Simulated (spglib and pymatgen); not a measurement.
The cell below is in an arbitrary setting: basis, origin, orientation and order of atoms are not standard.

```xyz
28
Lattice="-1.8708 -10.6804 -1.5676 -6.7735 -8.9762 -7.3274 10.4335 10.5952 -0.5275" Properties=species:S:1:pos:R:3 pbc="T T T"
Br    -3.8241    -8.0305    -4.9139
Br    -4.8056   -13.3546    -5.7518
Nd    -1.0119    -3.3426    -1.9252
Nd     4.6555     1.3541    -2.9037
Nd    -7.6177   -18.0424    -8.7405
Nd     2.5160    -3.5675    -5.1022
Nd    -2.8516   -12.1440    -8.2894
Nd    -0.7121    -7.2224    -6.0910
S     -0.2235    -4.2258    -6.1609
S      2.0274    -6.5641    -5.0323
S     -1.8551    -9.3240    -7.7626
S     -0.9729    -6.3261    -3.3118
S     -0.2118    -9.4274    -4.2124
S      6.9331     2.5935    -1.5188
S      1.5078    -1.5231    -0.7125
S      3.3848     1.6540    -5.6337
S      0.2899    -1.7636    -3.9918
S      1.6443    -4.4073    -2.3469
S     -3.1056    -6.2486    -7.6659
S      6.7804     6.1390    -1.9596
S      7.0696    -0.2907    -3.1532
S      3.6590    -1.4659    -3.4306
S      2.7768    -4.4638    -7.8813
S      2.0157    -1.3625    -6.9807
Si     1.1379    -6.3294    -3.1035
Si     0.6660    -4.4605    -8.0897
Si     0.0699    -9.9186    -8.4749
Si     1.7340    -0.8713    -2.7182
```

Reduce this cell to its standard setting and name the space group.

Monoclinic, point group 2/m, Pearson symbol mS56; the primitive cell holds 28 atoms. Sites, in one of the equivalent choices of origin:

Space group C2/c (No. 15); a = 15.835 Å, b = 7.753 Å, c = 10.956 Å, α = 90.00°, β = 97.84°, γ = 90.00°

| atom | site | symmetry | x | y | z |
|---|---|---|---|---|---|
| Nd | 8f | 1 | 0.1971 | 0.1228 | 0.1838 |
| Nd | 4e | 2 | 0.0000 | 0.6125 | 0.2500 |
| Si | 8f | 1 | 0.1596 | 0.5346 | 0.0291 |
| S | 8f | 1 | 0.3548 | 0.2491 | 0.3552 |
| S | 8f | 1 | 0.0666 | 0.3424 | 0.0461 |
| S | 8f | 1 | 0.2834 | 0.4290 | 0.0857 |
| S | 8f | 1 | 0.1480 | 0.4061 | 0.3380 |
| Br | 4e | 2 | 0.0000 | 0.0047 | 0.2500 |

The structure is the DFT-relaxed one (GGA, GGA+U or r2SCAN) of Materials Project entry mp-559237. By spglib and pymatgen, symprec 0.01 Å.
